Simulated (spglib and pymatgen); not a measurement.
Space group Cmmm (No. 65); a = 4.2624 Å, b = 25.2800 Å, c = 4.2828 Å, α = β = γ = 90.00°

```tsv
atom	site	symmetry	x	y	z
Ce	4j	m2m	0.5000	0.1849	0.5000
Ce	2a	mmm	0.0000	0.0000	0.0000
Ni	4i	m2m	0.0000	0.1287	0.0000
Ge	4i	m2m	0.0000	0.4118	0.0000
Ge	4i	m2m	0.0000	0.2221	0.0000
Ge	4j	m2m	0.5000	0.4116	0.5000
Ge	2c	mmm	0.0000	0.5000	0.5000
```

Q: Generate every atomic position in the conventional cell.

A: 24 atoms, in fractional coordinates:

```
atom       x       y       z
----  ------  ------  ------
Ce    0.0000  0.3151  0.5000
Ce    0.0000  0.6849  0.5000
Ce    0.5000  0.1849  0.5000
Ce    0.5000  0.8151  0.5000
Ce    0.0000  0.0000  0.0000
Ce    0.5000  0.5000  0.0000
Ni    0.0000  0.1287  0.0000
Ni    0.0000  0.8713  0.0000
Ni    0.5000  0.3713  0.0000
Ni    0.5000  0.6287  0.0000
Ge    0.0000  0.4118  0.0000
Ge    0.0000  0.5882  0.0000
Ge    0.5000  0.0882  0.0000
Ge    0.5000  0.9118  0.0000
Ge    0.0000  0.2221  0.0000
Ge    0.0000  0.7779  0.0000
Ge    0.5000  0.2779  0.0000
Ge    0.5000  0.7221  0.0000
Ge    0.0000  0.0884  0.5000
Ge    0.0000  0.9116  0.5000
Ge    0.5000  0.4116  0.5000
Ge    0.5000  0.5884  0.5000
Ge    0.0000  0.5000  0.5000
Ge    0.5000  0.0000  0.5000
```

The structure is the DFT-relaxed one (GGA, GGA+U or r2SCAN) of Materials Project entry mp-1213875. By spglib and pymatgen, symprec 0.01 Å.
